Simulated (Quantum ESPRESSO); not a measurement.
Cs2RbGaCl6, space group Fm-3m (No. 225):

```yaml
crystal:
  lattice:
    - [0.00000, 5.54384, 5.54384]
    - [5.54384, 0.00000, 5.54384]
    - [5.54384, 5.54384, 0.00000]
  atoms:
    - { symbol: Cs, position: [0.75000, 0.75000, 0.75000] }
    - { symbol: Cs, position: [0.25000, 0.25000, 0.25000] }
    - { symbol: Rb, position: [0.50000, 0.50000, 0.50000] }
    - { symbol: Ga, position: [0.00000, 0.00000, 0.00000] }
    - { symbol: Cl, position: [0.78328, 0.21672, 0.21672] }
    - { symbol: Cl, position: [0.21672, 0.78328, 0.78328] }
    - { symbol: Cl, position: [0.21672, 0.78328, 0.21672] }
    - { symbol: Cl, position: [0.78328, 0.21672, 0.78328] }
    - { symbol: Cl, position: [0.21672, 0.21672, 0.78328] }
    - { symbol: Cl, position: [0.78328, 0.78328, 0.21672] }
```
Geometry: a computed entry of the Materials Project; it was not checked against measured cells. It is Cs2RbGaCl6 in Fm-3m; whether this form has been observed was not checked. Stability against distortions was not tested.

| site | Wyckoff letter | site symmetry |
|---|---|---|
| Cs | c | -43m |
| Rb | b | m-3m |
| Ga | a | m-3m |
| Cl | e | 4mm |

Cores are frozen. Against all-electron runs on small test molecules, this scheme's |Vzz| missed by −3 to −9 % on Cl.

### Question
Where does symmetry force the field gradient to vanish or to be axial, and what does PBE PAW (JTH datasets; density from pw.x of a modified build of Quantum ESPRESSO, gradients reconstructed from it by a script) give?

### Answer
```csv
site,by symmetry,Vzz (a.u.),η_Q
Cs,vanishes (cubic site),0,–
Rb,vanishes (cubic site),0,–
Ga,vanishes (cubic site),0,–
Cl,"axial, η = 0 (an axis of order 3 or more)",1.344,0.00
```
